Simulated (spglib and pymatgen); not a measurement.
## Mg$_{2}$B$_{2}$AsIr$_{5}$: one structure

An unreduced description of a crystal follows.

```xyz
20
Lattice="-13.5951 1.1537 -1.6833 -4.6452 5.2204 -7.0805 -12.7022 0.0769 -4.3249" Properties=species:S:1:pos:R:3 pbc="T T T"
As   -11.0848     1.7262    -3.1373
As   -17.4359     1.7647    -5.2997
B     -8.1886     3.7691    -6.3734
B     -5.0311     3.7500    -5.2983
B    -12.7589     5.3538    -8.5642
B    -14.0559     3.3190    -4.7909
Ir   -19.8334     1.4154    -4.2766
Ir   -21.8503     5.7104   -10.0914
Ir   -13.4074     4.3364    -6.6775
Ir   -15.0384     2.1140    -6.3229
Ir   -17.6667     3.0394    -7.5885
Ir   -22.5160     1.4316    -5.1900
Ir    -9.4915     2.9899    -4.8050
Ir   -12.3559     2.0978    -5.4095
Ir   -17.3234     5.6830    -8.5501
Ir   -19.7585     4.3749    -8.8400
Mg   -10.7339     3.7846    -7.2400
Mg   -14.3818     0.8108    -3.8786
Mg   -15.1880     3.8115    -8.7566
Mg   -20.4901     2.7186    -6.7209
```

Problem. Find the space group, the conventional cell and the occupied Wyckoff positions.

Solution. Tetragonal, point group 4/mmm, Pearson symbol tP20; the primitive cell holds 20 atoms. Sites, in one of the equivalent choices of origin:

Space group P4/mbm (No. 127); a = b = 9.4884 Å, c = 2.9891 Å, α = β = γ = 90.00°

| atom | site | symmetry | x | y | z |
|---|---|---|---|---|---|
| Mg | 4g | m.2m | 0.3247 | 0.1753 | 0.0000 |
| B | 4g | m.2m | 0.1243 | 0.3757 | 0.0000 |
| As | 2a | 4/m.. | 0.0000 | 0.0000 | 0.0000 |
| Ir | 2c | m.mm | 0.0000 | 0.5000 | 0.5000 |
| Ir | 8j | m.. | 0.0726 | 0.2162 | 0.5000 |

The structure is the DFT-relaxed one (GGA, GGA+U or r2SCAN) of Materials Project entry mp-1105793. Worked out with spglib and pymatgen to 0.01 Å.
